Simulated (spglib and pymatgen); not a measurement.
**SrLu₂O₄: a form to analyse**

Here is the system:

```cif
data_Lu8O16Sr4
_chemical_formula_sum 'Sr4 Lu8 O16'
_space_group_name_H-M_alt 'P 1'
_space_group_IT_number 1
_cell_length_a 9.91227
_cell_length_b 3.30980
_cell_length_c 11.65102
_cell_angle_alpha 90.000
_cell_angle_beta 90.000
_cell_angle_gamma 90.000
loop_
_space_group_symop_operation_xyz
  'x, y, z'
loop_
_atom_site_label
_atom_site_type_symbol
_atom_site_fract_x
_atom_site_fract_y
_atom_site_fract_z
_atom_site_occupancy
Sr1 Sr 0.74630 0.75000 0.15077 1
Sr2 Sr 0.25370 0.25000 0.84923 1
Sr3 Sr 0.75370 0.25000 0.65077 1
Sr4 Sr 0.24630 0.75000 0.34923 1
Lu1 Lu 0.57315 0.75000 0.38802 1
Lu2 Lu 0.42685 0.25000 0.61198 1
Lu3 Lu 0.92685 0.25000 0.88802 1
Lu4 Lu 0.07315 0.75000 0.11198 1
Lu5 Lu 0.57852 0.75000 0.89126 1
Lu6 Lu 0.42148 0.25000 0.10874 1
Lu7 Lu 0.92148 0.25000 0.39126 1
Lu8 Lu 0.07852 0.75000 0.60874 1
O1 O 0.51861 0.25000 0.78322 1
O2 O 0.48139 0.75000 0.21678 1
O3 O 0.98139 0.75000 0.28322 1
O4 O 0.01861 0.25000 0.71678 1
O5 O 0.57453 0.75000 0.57555 1
O6 O 0.42547 0.25000 0.42445 1
O7 O 0.92547 0.25000 0.07555 1
O8 O 0.07453 0.75000 0.92445 1
O9 O 0.62097 0.25000 0.02000 1
O10 O 0.37903 0.75000 0.98000 1
O11 O 0.87903 0.75000 0.52000 1
O12 O 0.12097 0.25000 0.48000 1
O13 O 0.70960 0.25000 0.33214 1
O14 O 0.29040 0.75000 0.66786 1
O15 O 0.79040 0.75000 0.83214 1
O16 O 0.20960 0.25000 0.16786 1
```

**Question.** What is the symmetry of this crystal? Give space group, standard cell and sites.

**Answer.** Orthorhombic, point group mmm, Pearson symbol oP28; the primitive cell holds 28 atoms. Sites, in one of the equivalent choices of origin:

Space group Pnma (No. 62); a = 9.9123 Å, b = 3.3098 Å, c = 11.6510 Å, α = 90.00°, β = 90.00°, γ = 90.00°

```tsv
atom	site	symmetry	x	y	z
Sr	4c	.m.	0.2463	0.7500	0.3492
Lu	4c	.m.	0.0732	0.7500	0.1120
Lu	4c	.m.	0.4215	0.2500	0.1087
O	4c	.m.	0.0186	0.2500	0.7168
O	4c	.m.	0.4255	0.2500	0.4244
O	4c	.m.	0.1210	0.2500	0.4800
O	4c	.m.	0.2096	0.2500	0.1679
```

Structure: Materials Project mp-772820, relaxed with DFT. Worked out with spglib and pymatgen to 0.01 Å.
